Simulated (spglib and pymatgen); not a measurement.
KH₃O₂ structure problem

KH₃O₂: monoclinic, a = 5.7810 Å, b = 5.6918 Å, c = 7.8753 Å, α = 90.00°, β = 109.79°, γ = 90.00°.

Q: Give the spacings of the planes (-1 2 3) and (1 3 -2) and the angle between them.

A: d(-1 2 3) = 1.922 Å, d(1 3 -2) = 1.688 Å, angle between normals 74.2°; both lie in the zone [-13 1 -5].

Q: Compute d for (231) and (2 3 -2) and their interplanar angle.

A: d(231) = 1.467 Å, d(2 3 -2) = 1.546 Å, angle between normals 35.4°; both lie in the zone [-3 2 0].

Q: Compute d for (133) and (1 1 -2) and their interplanar angle.

A: d(133) = 1.379 Å, d(1 1 -2) = 3.102 Å, angle between normals 83.7°; both lie in the zone [-9 5 -2].

Structure: Materials Project mp-28263, relaxed with DFT. By spglib and pymatgen, symprec 0.01 Å.
